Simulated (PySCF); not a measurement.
Gas-phase reaction: 2 SnHF3 + SnH2 + H2 ⇌ 3 SnH2F2

Method: PySCF energies plus ideal-gas RRHO corrections (1 bar). † marks an energy on the PBE0/def2-TZVP geometry and frequencies. MP2 and CCSD(T) freeze the core. All species are closed-shell singlets. B3LYP is the form with VWN-RPA correlation. Sn: scalar-relativistic def2 core potential, no spin-orbit coupling. SnHF3, SnH2, SnH2F2: computed as isolated molecules; such fragments, hydroxides, amides, oligomers or adducts are transient or little studied in the gas. MP2 isn't extrapolated to the basis-set limit; its ΔH°(298 K) is -106.4 kJ in def2-SVP and -98.8 kJ in def2-TZVPP. CCSD(T) isn't extrapolated to the basis-set limit; its ΔH°(298 K) is -99.9 kJ in def2-SVP and -101.5 kJ in def2-TZVPP. The harmonic model lacks anharmonicity and excited electronic states, which grow with temperature; levels with a mode under 35 cm⁻¹ are left out.

ΔH° and ΔS° at 298 K: B3LYP/def2-TZVP† -88 kJ, -109 J/K; CCSD(T)/def2-TZVPP† -101 kJ, -109 J/K; HF/def2-TZVP† -102 kJ, -109 J/K; M06-2X/def2-TZVP† -102 kJ, -109 J/K; MP2/def2-SVP† -106 kJ, -109 J/K.

Problem. With the heat capacities included, give log10 K (1 bar) at 500, 1400, 1800, 2000, 2500 K from B3LYP/def2-TZVP†, CCSD(T)/def2-TZVPP†, HF/def2-TZVP†, M06-2X/def2-TZVP†, MP2/def2-SVP†.

Solution. 
```json
[
 {"T (K)": "500", "B3LYP/def2-TZVP†": "3.4", "CCSD(T)/def2-TZVPP†": "4.9", "HF/def2-TZVP†": "4.9", "M06-2X/def2-TZVP†": "4.9", "MP2/def2-SVP†": "5.4"},
 {"T (K)": "1400", "B3LYP/def2-TZVP†": "-2.6", "CCSD(T)/def2-TZVPP†": "-2.1", "HF/def2-TZVP†": "-2.0", "M06-2X/def2-TZVP†": "-2.0", "MP2/def2-SVP†": "-1.9"},
 {"T (K)": "1800", "B3LYP/def2-TZVP†": "-3.2", "CCSD(T)/def2-TZVPP†": "-2.8", "HF/def2-TZVP†": "-2.8", "M06-2X/def2-TZVP†": "-2.8", "MP2/def2-SVP†": "-2.7"},
 {"T (K)": "2000", "B3LYP/def2-TZVP†": "-3.5", "CCSD(T)/def2-TZVPP†": "-3.1", "HF/def2-TZVP†": "-3.1", "M06-2X/def2-TZVP†": "-3.1", "MP2/def2-SVP†": "-3.0"},
 {"T (K)": "2500", "B3LYP/def2-TZVP†": "-3.9", "CCSD(T)/def2-TZVPP†": "-3.6", "HF/def2-TZVP†": "-3.6", "M06-2X/def2-TZVP†": "-3.6", "MP2/def2-SVP†": "-3.5"}
]
```
